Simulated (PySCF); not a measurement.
Gas-phase reaction: 2 BH₂ + 2 Cl₂ → 2 BHCl₂ + H₂

Method: PySCF energies plus ideal-gas RRHO corrections (1 bar). S°(298 K) at PBE0/def2-TZVP differs from the NASA 1993 table for BH₂ (+14 J/mol/K); whether the harmonic model or the table's entry is off was not settled. † marks an energy on the PBE0/def2-TZVP geometry and frequencies; other levels use their own. MP2 and CCSD(T) freeze the core. 6-31G* has spherical d functions here. Open shells (unrestricted): BH₂ (multiplicity 2); the rest are closed-shell singlets. B3LYP is the form with VWN-RPA correlation. MP2 isn't extrapolated to the basis-set limit; its ΔH°(298 K) is -1249.6 kJ in def2-SVP and -1188.5 kJ in def2-TZVPP. CCSD(T) isn't extrapolated to the basis-set limit; its ΔH°(298 K) is -1212.4 kJ in def2-SVP and -1150.0 kJ in def2-TZVPP. The harmonic model lacks anharmonicity and excited electronic states, which grow with temperature; levels with a mode under 35 cm⁻¹ are left out.

```csv
level,"ΔE electronic, kJ","ΔH°(298 K), kJ","ΔS°(298 K), J/K","ΔG°(2500 K), kJ"
B3LYP/def2-TZVP†,-1126,-1110,-167,-708
CCSD(T)/def2-SVP†,-1228,-1212,-167,-810
HF/6-31G*,-1092,-1075,-169,-666
HF/def2-TZVP†,-1039,-1023,-167,-621
MP2/def2-TZVPP†,-1204,-1189,-167,-786
PBE/def2-SVP,-1212,-1196,-169,-787
PBE/def2-TZVP†,-1145,-1129,-167,-727
r2SCAN/def2-TZVP†,-1160,-1144,-167,-742
ωB97M-V/def2-TZVP†,-1176,-1160,-167,-758
```
ΔH° is lowest at CCSD(T)/def2-SVP† and highest at HF/def2-TZVP†. No reference value is set beside these.
